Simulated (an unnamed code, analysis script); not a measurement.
**MnH2O2: non-collinear orders**

Aim: rank collinear and non-collinear patterns of moments in one cell of MnH2O2.

Program: the unnamed code. Level of theory: PBE with U = 4 eV on Mn d, PAW set soft_2. Results are calculated unless marked as measured.

This is a report of a sequence of runs, with most program output left out.

In doubt: warnings of the run leave room for a lower electronic state (step 2), so energies may not be the lowest and differences between runs may mislead.

## 1. Starting point

The structure is monoclinic, space group Cm (No. 8). Conventional cell: a = 5.741 Å, b = 3.317 Å, c = 4.626 Å, α = 90.00°, β = 90.11°, γ = 90.00°. Nearest to Mn lie 6 O at 2.19 to 2.20 Å. Nearest to H lie 1 O at 0.97 Å. Nearest to O lie 1 H at 0.97 Å and 3 Mn at 2.19 to 2.20 Å. O has 1 H at 0.97 Å and 3 Mn at 2.19 to 2.20 Å nearest. Farther neighbours and most contacts between anions are not listed.

The cell comes from the Materials Project, a database of computed structures, and the real compound, where it exists, may take another one.

The cell of this run holds 15 atoms, 3 of them with a starting moment; values «a cell» refer to the cell of the run in question.

## 2. The collinear state

A collinear run comes first: it shows whether moments survive, and how large they are.

input.yaml reads:

```yaml
crystal:
  lattice:
    - [2.8618888628, -1.6585866287, 4.6264882255]
    - [-0.0086675888, 3.3171732574, 4.6264882255]
    - [-2.8792240404, -1.6585866287, 4.6264882255]
  atoms:
    - { symbol: Mn, position: [0.9203169067, 0.0074190867, 0.0945212667], spin: 4.5 }
    - { symbol: Mn, position: [0.25365024, 0.34075242, 0.4278546], spin: 4.5 }
    - { symbol: Mn, position: [0.5869835733, 0.6740857533, 0.7611879333], spin: 4.5 }
    - { symbol: H, position: [0.7329857833, 0.1543001133, 0.5756144433] }
    - { symbol: H, position: [0.0663191167, 0.4876334467, 0.9089477767] }
    - { symbol: H, position: [0.39965245, 0.82096678, 0.24228111] }
    - { symbol: H, position: [0.4380483367, 0.1937108467, 0.9493733567] }
    - { symbol: H, position: [0.77138167, 0.52704418, 0.28270669] }
    - { symbol: H, position: [0.1047150033, 0.8603775133, 0.6160400233] }
    - { symbol: O, position: [0.6638826933, 0.0846239633, 0.5053652333] }
    - { symbol: O, position: [0.9972160267, 0.4179572967, 0.8386985667] }
    - { symbol: O, position: [0.33054936, 0.75129063, 0.1720319] }
    - { symbol: O, position: [0.5088174233, 0.2634113233, 0.0180052233] }
    - { symbol: O, position: [0.8421507567, 0.5967446567, 0.3513385567] }
    - { symbol: O, position: [0.17548409, 0.93007799, 0.68467189] }
magnetization:
  spin_polarized: true
kpoints:
  mp_grid: { grid: [3, 3, 3] }
hamiltonian:
  xc: pbe
  hubbard: { sites: [{ species: Mn, l: d, u_eff: 4.0 }] }
scf:
  occupations: { method: fermi_dirac, width: 0.05 }
  max_iter: 120
  convergence: { dr2_threshold: 1.0e-08 }
output:
  write_density: true
  write_potential: true
  elf: true
  volumetric_format: npy
```

Run with:

```sh
$ dft run input.yaml --threads 4 --pin off --max-ram 8192MiB --backend cpu --events-out ev --progress --plain --runs-dir out
```

Run time: 13 s. Hardware: 4 threads of Arm Neoverse V1, shared host; peak memory 0.62 GiB; 49 s of CPU time.

Spin moment in the atom's sphere by atom:

```tsv
atom	spin moment in the atom's sphere (μB)
Mn1	4.27
Mn2	4.27
Mn3	4.27
H4	0.00
H5	0.00
H6	0.00
H7	0.00
H8	0.00
H9	0.00
O10	0.03
O11	0.03
O12	0.03
O13	0.03
O14	0.03
O15	0.03
```

Tables count atoms from 1; parts of the log count from 0.

The run ends ferromagnetic, with a net moment of 15 μB a cell. Only this order was typed.

Spin density in the ac plane at fractional y = 0.154, with atoms of H within 0.2 Å of it.

Ten even steps from '0' (0.00 e/Å³) to '9' (0.70 e/Å³), each cell a mean:
```
2000000000000244
1000000000000011
0000000000000000
0000000000000000
0000000000000000
0000100000000000
0001220000000000
0001332000000000
0001232100100000
0000122100000000
0000000000000000
0000000000000000
0000000000011210
0000000000013541
1000000000004894
2000000000002696
```
Columns run along a (5.7 Å), rows up along c (5.7 Å). Atoms in or near the plane, at fractional coordinates: H at (0.73, 0.58), H at (0.44, 0.95).

Valence density in the ac plane at fractional y = 0.154, with atoms of H within 0.2 Å of it. It is the smooth field of the valence electrons, not physical close to the nuclei.

Ten steps, logarithmic in the rise over the least value, from '0' (0.0 e/Å³) to '9' (4.5 e/Å³), each cell a mean:
```
4321124677653466
3321112455433234
2221101223221122
2221111112211112
3332111233321112
3443322455664212
2344443468887411
1234554479997421
0123554458997420
0012344346887420
0001123223555420
0000123332234321
0000124554334432
2100135676445664
3210135788645786
4311135788755787
```
Columns run along a (5.7 Å), rows up along c (5.7 Å). Atoms in or near the plane, at fractional coordinates: H at (0.73, 0.58), H at (0.44, 0.95).

ELF in the ac plane at fractional y = 0.154, with atoms of H within 0.2 Å of it. It is the smooth field of the valence electrons, not physical close to the nuclei.

Values, 16 rows by 16 columns, each cell a mean:
```
0.13 0.16 0.17 0.09 0.03 0.17 0.75 0.95 0.87 0.73 0.75 0.59 0.19 0.14 0.23 0.22
0.10 0.14 0.19 0.14 0.05 0.04 0.30 0.68 0.76 0.59 0.53 0.47 0.22 0.09 0.10 0.11
0.07 0.09 0.12 0.12 0.06 0.03 0.04 0.15 0.24 0.22 0.20 0.20 0.12 0.06 0.07 0.08
0.14 0.10 0.07 0.06 0.05 0.03 0.05 0.07 0.07 0.06 0.06 0.05 0.04 0.04 0.07 0.13
0.34 0.28 0.15 0.07 0.05 0.05 0.12 0.27 0.31 0.31 0.37 0.31 0.12 0.03 0.07 0.22
0.41 0.43 0.27 0.12 0.08 0.07 0.17 0.50 0.66 0.66 0.79 0.90 0.68 0.18 0.05 0.18
0.28 0.39 0.29 0.15 0.13 0.11 0.12 0.49 0.80 0.78 0.79 0.95 0.95 0.57 0.08 0.08
0.12 0.25 0.24 0.15 0.17 0.19 0.12 0.30 0.76 0.80 0.66 0.81 0.90 0.72 0.19 0.03
0.04 0.11 0.15 0.13 0.15 0.20 0.15 0.14 0.54 0.82 0.73 0.73 0.76 0.60 0.24 0.03
0.02 0.04 0.08 0.10 0.11 0.14 0.13 0.09 0.23 0.65 0.83 0.83 0.76 0.54 0.24 0.05
0.02 0.01 0.03 0.05 0.07 0.09 0.10 0.08 0.08 0.22 0.55 0.72 0.69 0.49 0.22 0.06
0.03 0.01 0.01 0.03 0.07 0.16 0.26 0.29 0.20 0.09 0.12 0.22 0.25 0.20 0.13 0.07
0.05 0.02 0.01 0.02 0.08 0.27 0.53 0.68 0.65 0.40 0.12 0.08 0.12 0.13 0.11 0.08
0.09 0.05 0.02 0.02 0.08 0.31 0.59 0.76 0.82 0.76 0.39 0.11 0.19 0.27 0.23 0.13
0.12 0.09 0.05 0.02 0.07 0.37 0.67 0.75 0.78 0.83 0.72 0.20 0.20 0.37 0.38 0.23
0.14 0.13 0.10 0.04 0.04 0.38 0.85 0.88 0.78 0.78 0.83 0.43 0.15 0.30 0.39 0.29
```
Columns run along a (5.7 Å), rows up along c (5.7 Å). Atoms in or near the plane, at fractional coordinates: H at (0.73, 0.58), H at (0.44, 0.95).

Signs and angles in the names of the patterns follow the order of the magnetic atoms in the input, which need not be their order in space.

In the spinor runs that follow the search for lower states is off.

## 3. Start: ferro

The parallel pattern comes first.

Changes to input.yaml since step 2:

```diff
@@ -6,5 +6,5 @@
   atoms:
-    - { symbol: Mn, position: [0.9203169067, 0.0074190867, 0.0945212667], spin: 4.5 }
-    - { symbol: Mn, position: [0.25365024, 0.34075242, 0.4278546], spin: 4.5 }
-    - { symbol: Mn, position: [0.5869835733, 0.6740857533, 0.7611879333], spin: 4.5 }
+    - { symbol: Mn, position: [0.9203169067, 0.0074190867, 0.0945212667], spin: 4.27, spin_axis: [0.0, 0.0, 1.0] }
+    - { symbol: Mn, position: [0.25365024, 0.34075242, 0.4278546], spin: 4.27, spin_axis: [0.0, 0.0, 1.0] }
+    - { symbol: Mn, position: [0.5869835733, 0.6740857533, 0.7611879333], spin: 4.27, spin_axis: [0.0, 0.0, 1.0] }
     - { symbol: H, position: [0.7329857833, 0.1543001133, 0.5756144433] }
@@ -21,4 +21,2 @@
     - { symbol: O, position: [0.17548409, 0.93007799, 0.68467189] }
-magnetization:
-  spin_polarized: true
 kpoints:
@@ -32,6 +30,9 @@
   convergence: { dr2_threshold: 1.0e-08 }
+  lower_state_search: "off"
+basis:
+  ecutwfc: 420.0
+magnetization:
+  noncollinear: true
+  spin_orbit: true
 output:
-  write_density: true
-  write_potential: true
-  elf: true
-  volumetric_format: npy
+  hubbard: { sites: [{ species: Mn, l: d }] }
```

Run with:

```sh
$ dft run input.yaml --threads 1 --pin off --max-ram 2048MiB --backend cpu --events-out ev --progress --plain --runs-dir out
```

Wall time 5.4 min (1 thread); peak memory 1.4 GiB.

It ends ferromagnetic; the largest site carries 4.27 μB.

Spin moment in the atom's sphere by atom:

```tsv
atom	x (μB)	y (μB)	z (μB)	size
Mn1	0.00	0.00	4.27	4.27
Mn2	0.00	0.00	4.27	4.27
Mn3	0.00	0.00	4.27	4.27
H4	0.00	0.00	0.00	0.00
H5	0.00	0.00	0.00	0.00
H6	0.00	0.00	0.00	0.00
H7	0.00	0.00	0.00	0.00
H8	0.00	0.00	0.00	0.00
H9	0.00	0.00	0.00	0.00
O10	0.00	0.00	0.03	0.03
O11	0.00	0.00	0.03	0.03
O12	0.00	0.00	0.03	0.03
O13	0.00	0.00	0.03	0.03
O14	0.00	0.00	0.03	0.03
O15	0.00	0.00	0.03	0.03
```

## 4. Start: 120 degrees, inverse chirality

A symmetric pattern; a run keeps it where it is stationary.

Changes to input.yaml since step 3:

```diff
@@ -6,5 +6,5 @@
   atoms:
-    - { symbol: Mn, position: [0.9203169067, 0.0074190867, 0.0945212667], spin: 4.27, spin_axis: [0.0, 0.0, 1.0] }
-    - { symbol: Mn, position: [0.25365024, 0.34075242, 0.4278546], spin: 4.27, spin_axis: [0.0, 0.0, 1.0] }
-    - { symbol: Mn, position: [0.5869835733, 0.6740857533, 0.7611879333], spin: 4.27, spin_axis: [0.0, 0.0, 1.0] }
+    - { symbol: Mn, position: [0.9203169067, 0.0074190867, 0.0945212667], spin: 4.27, spin_axis: [1.0, 0.0, 0.0] }
+    - { symbol: Mn, position: [0.25365024, 0.34075242, 0.4278546], spin: 4.27, spin_axis: [-0.499713, -0.866191, 0.0] }
+    - { symbol: Mn, position: [0.5869835733, 0.6740857533, 0.7611879333], spin: 4.27, spin_axis: [-0.499713, 0.866191, 0.0] }
     - { symbol: H, position: [0.7329857833, 0.1543001133, 0.5756144433] }
@@ -38 +38,5 @@
   hubbard: { sites: [{ species: Mn, l: d }] }
+  write_density: true
+  write_potential: true
+  elf: true
+  volumetric_format: npy
```

Wall time 5.7 min (1 thread); peak memory 1.4 GiB.

It ends coplanar compensated; the largest site carries 4.26 μB.

Spin moment in the atom's sphere by atom:

```tsv
atom	x (μB)	y (μB)	z (μB)	size
Mn1	4.26	0.00	0.00	4.26
Mn2	-2.20	-3.65	0.00	4.26
Mn3	-2.20	3.65	0.00	4.26
H4	0.00	0.00	0.00	0.00
H5	0.00	0.00	0.00	0.00
H6	0.00	0.00	0.00	0.00
H7	0.00	0.00	0.00	0.00
H8	0.00	0.00	0.00	0.00
H9	0.00	0.00	0.00	0.00
O10	0.00	0.00	0.00	0.00
O11	0.00	0.00	0.00	0.00
O12	0.00	0.00	0.00	0.00
O13	0.00	0.00	0.00	0.00
O14	0.00	0.00	0.00	0.00
O15	0.00	0.00	0.00	0.00
```

## 5. Start: collinear ++-

Changes to input.yaml since step 4:

```diff
@@ -6,5 +6,5 @@
   atoms:
-    - { symbol: Mn, position: [0.9203169067, 0.0074190867, 0.0945212667], spin: 4.27, spin_axis: [1.0, 0.0, 0.0] }
-    - { symbol: Mn, position: [0.25365024, 0.34075242, 0.4278546], spin: 4.27, spin_axis: [-0.499713, -0.866191, 0.0] }
-    - { symbol: Mn, position: [0.5869835733, 0.6740857533, 0.7611879333], spin: 4.27, spin_axis: [-0.499713, 0.866191, 0.0] }
+    - { symbol: Mn, position: [0.9203169067, 0.0074190867, 0.0945212667], spin: 4.27, spin_axis: [0.0, 0.0, 1.0] }
+    - { symbol: Mn, position: [0.25365024, 0.34075242, 0.4278546], spin: 4.27, spin_axis: [0.0, 0.0, 1.0] }
+    - { symbol: Mn, position: [0.5869835733, 0.6740857533, 0.7611879333], spin: 4.27, spin_axis: [0.0, 0.0, -1.0] }
     - { symbol: H, position: [0.7329857833, 0.1543001133, 0.5756144433] }
@@ -38,5 +38 @@
   hubbard: { sites: [{ species: Mn, l: d }] }
-  write_density: true
-  write_potential: true
-  elf: true
-  volumetric_format: npy
```

Elapsed: 5.5 min, on 1 thread; peak memory 1.4 GiB.

It ends ferrimagnetic; the largest site carries 4.26 μB.

Spin moment in the atom's sphere by atom:

```tsv
atom	x (μB)	y (μB)	z (μB)	size
Mn1	0.00	0.00	4.26	4.26
Mn2	0.00	0.00	4.26	4.26
Mn3	0.00	0.00	-4.26	4.26
H4	0.00	0.00	0.00	0.00
H5	0.00	0.00	0.00	0.00
H6	0.00	0.00	0.00	0.00
H7	0.00	0.00	0.00	0.00
H8	0.00	0.00	0.00	0.00
H9	0.00	0.00	0.00	0.00
O10	0.00	0.00	0.01	0.01
O11	0.00	0.00	0.01	0.01
O12	0.00	0.00	0.01	0.01
O13	0.00	0.00	0.01	0.01
O14	0.00	0.00	0.01	0.01
O15	0.00	0.00	0.01	0.01
```

## 6. Start: umbrella

Changes to input.yaml since step 5:

```diff
@@ -6,5 +6,5 @@
   atoms:
-    - { symbol: Mn, position: [0.9203169067, 0.0074190867, 0.0945212667], spin: 4.27, spin_axis: [0.0, 0.0, 1.0] }
-    - { symbol: Mn, position: [0.25365024, 0.34075242, 0.4278546], spin: 4.27, spin_axis: [0.0, 0.0, 1.0] }
-    - { symbol: Mn, position: [0.5869835733, 0.6740857533, 0.7611879333], spin: 4.27, spin_axis: [0.0, 0.0, -1.0] }
+    - { symbol: Mn, position: [0.9203169067, 0.0074190867, 0.0945212667], spin: 4.27, spin_axis: [0.894427, 0.0, 0.447214] }
+    - { symbol: Mn, position: [0.25365024, 0.34075242, 0.4278546], spin: 4.27, spin_axis: [-0.447214, 0.774597, 0.447214] }
+    - { symbol: Mn, position: [0.5869835733, 0.6740857533, 0.7611879333], spin: 4.27, spin_axis: [-0.447214, -0.774597, 0.447214] }
     - { symbol: H, position: [0.7329857833, 0.1543001133, 0.5756144433] }
```

Elapsed: 43 min, on 1 thread; peak memory 1.5 GiB.

It ends coplanar compensated; the largest site carries 4.26 μB.

Spin moment in the atom's sphere by atom:

```tsv
atom	x (μB)	y (μB)	z (μB)	size
Mn1	4.26	0.03	0.00	4.26
Mn2	-2.09	3.72	-0.01	4.26
Mn3	-2.11	-3.70	-0.02	4.26
H4	0.00	0.00	0.00	0.00
H5	0.00	0.00	0.00	0.00
H6	0.00	0.00	0.00	0.00
H7	0.00	0.00	0.00	0.00
H8	0.00	0.00	0.00	0.00
H9	0.00	0.00	0.00	0.00
O10	0.00	0.00	0.00	0.00
O11	0.00	0.00	0.00	0.00
O12	0.00	0.00	0.00	0.00
O13	0.00	0.00	0.00	0.00
O14	0.00	0.00	0.00	0.00
O15	0.00	0.00	0.00	0.00
```

## 7. Start: 120 degrees, along the triangle's medians

Changes to input.yaml since step 6:

```diff
@@ -6,5 +6,5 @@
   atoms:
-    - { symbol: Mn, position: [0.9203169067, 0.0074190867, 0.0945212667], spin: 4.27, spin_axis: [0.894427, 0.0, 0.447214] }
-    - { symbol: Mn, position: [0.25365024, 0.34075242, 0.4278546], spin: 4.27, spin_axis: [-0.447214, 0.774597, 0.447214] }
-    - { symbol: Mn, position: [0.5869835733, 0.6740857533, 0.7611879333], spin: 4.27, spin_axis: [-0.447214, -0.774597, 0.447214] }
+    - { symbol: Mn, position: [0.9203169067, 0.0074190867, 0.0945212667], spin: 4.27, spin_axis: [1.0, 0.0, 0.0] }
+    - { symbol: Mn, position: [0.25365024, 0.34075242, 0.4278546], spin: 4.27, spin_axis: [-0.499713, 0.866191, 0.0] }
+    - { symbol: Mn, position: [0.5869835733, 0.6740857533, 0.7611879333], spin: 4.27, spin_axis: [-0.499713, -0.866191, 0.0] }
     - { symbol: H, position: [0.7329857833, 0.1543001133, 0.5756144433] }
```

It took 5.5 min on 1 thread; peak memory 1.4 GiB.

It ends coplanar compensated; the largest site carries 4.26 μB.

## 8. Start: 120 degrees, along the triangle's sides

Changes to input.yaml since step 7:

```diff
@@ -6,5 +6,5 @@
   atoms:
-    - { symbol: Mn, position: [0.9203169067, 0.0074190867, 0.0945212667], spin: 4.27, spin_axis: [1.0, 0.0, 0.0] }
-    - { symbol: Mn, position: [0.25365024, 0.34075242, 0.4278546], spin: 4.27, spin_axis: [-0.499713, 0.866191, 0.0] }
-    - { symbol: Mn, position: [0.5869835733, 0.6740857533, 0.7611879333], spin: 4.27, spin_axis: [-0.499713, -0.866191, 0.0] }
+    - { symbol: Mn, position: [0.9203169067, 0.0074190867, 0.0945212667], spin: 4.27, spin_axis: [0.0, 1.0, 0.0] }
+    - { symbol: Mn, position: [0.25365024, 0.34075242, 0.4278546], spin: 4.27, spin_axis: [-0.866191, -0.499713, 0.0] }
+    - { symbol: Mn, position: [0.5869835733, 0.6740857533, 0.7611879333], spin: 4.27, spin_axis: [0.866191, -0.499713, 0.0] }
     - { symbol: H, position: [0.7329857833, 0.1543001133, 0.5756144433] }
```

Elapsed: 5.5 min, on 1 thread; peak memory 1.4 GiB.

It ends coplanar compensated; the largest site carries 4.26 μB.

## 9. Start: random 1

Random directions favour no pattern, so the moments can find one that was not thought of.

Changes to input.yaml since step 8:

```diff
@@ -6,5 +6,5 @@
   atoms:
-    - { symbol: Mn, position: [0.9203169067, 0.0074190867, 0.0945212667], spin: 4.27, spin_axis: [0.0, 1.0, 0.0] }
-    - { symbol: Mn, position: [0.25365024, 0.34075242, 0.4278546], spin: 4.27, spin_axis: [-0.866191, -0.499713, 0.0] }
-    - { symbol: Mn, position: [0.5869835733, 0.6740857533, 0.7611879333], spin: 4.27, spin_axis: [0.866191, -0.499713, 0.0] }
+    - { symbol: Mn, position: [0.9203169067, 0.0074190867, 0.0945212667], spin: 4.27, spin_axis: [0.281572, 0.062318, -0.957514] }
+    - { symbol: Mn, position: [0.25365024, 0.34075242, 0.4278546], spin: 4.27, spin_axis: [0.061305, 0.751668, -0.656686] }
+    - { symbol: Mn, position: [0.5869835733, 0.6740857533, 0.7611879333], spin: 4.27, spin_axis: [0.908784, 0.141937, -0.392384] }
     - { symbol: H, position: [0.7329857833, 0.1543001133, 0.5756144433] }
```

Run time: 53 min. Hardware: 1 thread; peak memory 1.5 GiB.

The run was cut off at the time left to it in the session, and no result is taken from it.

## 10. Ranking

The last two columns average e·e over the pairs of the two nearest shells of magnetic atoms: 1 is parallel, −1 opposed.

The states reached:

```tsv
start	final state	energy (meV/magnetic atom)	net moment (μB/cell)	mean moment (μB)	least moment (μB)	typed angles to the first (deg)	final angles to the first (deg)	triple product of the first three	mean cosine, nearest magnetic neighbours	second shell
ferro	ferromagnetic	10.11	14.99	4.269	4.269	0 0	0 0	0	1	1
120 degrees, inverse chirality	coplanar compensated	0	0.1664	4.262	4.262	120 120	121 121	0	-0.5	-0.5
collinear ++-	ferrimagnetic	1.12	4.997	4.263	4.259	0 180	0 180	0	-0.33	-0.33
umbrella	coplanar compensated	5.00e-4	0.0945	4.262	4.262	102 102	119 120	-0.0045	-0.5	-0.5
120 degrees, along the triangle's medians	coplanar compensated	0.0013	0.1664	4.262	4.262	120 120	121 121	0	-0.5	-0.5
120 degrees, along the triangle's sides	coplanar compensated	0.0013	0.1664	4.262	4.262	120 120	121 121	0	-0.5	-0.5
```

## 11. Outcome

```json
{
 "lowest state found": "coplanar compensated",
 "mean cosine between nearest magnetic neighbours there": "-0.5",
 "net moment of the lowest state": "0.166 μB a cell",
 "mean moment in the lowest state": "4.26 μB"
}
```

In words: The lowest state found is coplanar compensated, reached from the start «120 degrees, inverse chirality», 1.12 meV a magnetic atom under the next one (ferrimagnetic). The lowest collinear state among those run (ferrimagnetic) lies 1.12 meV a magnetic atom above a non-collinear one. 4 of the 6 converged starts end within 0.1 meV of the lowest. 1 start left the typed angles, so their energies belong to the state reached. No result came from «random 1». With spin–orbit coupling the moments' directions in the crystal count. Under a U each start can settle in its own orbital filling, which enters the ranking. Only the listed patterns were tried. The 7 spinor runs took 2.1 h of wall time, added up.

[Logs and program files are shortened in this print: banners, set-up blocks, solver, clock and traceback lines can be left out without a mark of their own.]

[Logs are printed without paths, hosts, clocks, repeated set-up lines and the standing remarks that a program may print on its own settings, such as how far it seeks lower states.]

[Hosts, paths, dates, database ids (printed as entryN), source tags and the programs' standing remarks are cut or masked in the printed files.]
